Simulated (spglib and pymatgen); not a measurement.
# PrSbIr in Pnma

```cif
data_Ir4Pr4Sb4
_chemical_formula_sum 'Pr4 Sb4 Ir4'
_space_group_name_H-M_alt 'Pnma'
_space_group_IT_number 62
_space_group_name_Hall '-P 2ac 2n'
_cell_length_a 7.47000
_cell_length_b 4.59599
_cell_length_c 7.97829
_cell_angle_alpha 90.000
_cell_angle_beta 90.000
_cell_angle_gamma 90.000
loop_
_space_group_symop_operation_xyz
  'x, y, z'
  '-x, -y, -z'
  '-x+1/2, -y, z+1/2'
  'x+1/2, y, -z+1/2'
  'x+1/2, -y+1/2, -z+1/2'
  '-x+1/2, y+1/2, z+1/2'
  '-x, y+1/2, -z'
  'x, -y+1/2, z'
loop_
_atom_site_label
_atom_site_type_symbol
_atom_site_symmetry_multiplicity
_atom_site_Wyckoff_symbol
_atom_site_fract_x
_atom_site_fract_y
_atom_site_fract_z
_atom_site_occupancy
Pr1 Pr 4 c 0.01573 0.25000 0.69170 1
Sb1 Sb 4 c 0.17552 0.25000 0.08648 1
Ir1 Ir 4 c 0.29973 0.25000 0.40888 1
```

Task: Decompose the zone-centre vibrations into irreducible representations and say which are IR or Raman active.

Result: Point group mmm, 12 atoms in the primitive cell, 36 modes. Γ = 6Ag + 3B1g + 6B2g + 3B3g + 3Au + 6B1u + 3B2u + 6B3u. Acoustic: B1u + B2u + B3u. IR active: 5B1u + 2B2u + 5B3u. Raman active: 6Ag + 3B1g + 6B2g + 3B3g. Silent: 3Au. (Labels as in phonopy's character tables, standard setting.)

Structure: Materials Project mp-1209285, relaxed with DFT. Analysis: spglib and pymatgen, 0.01 Å.
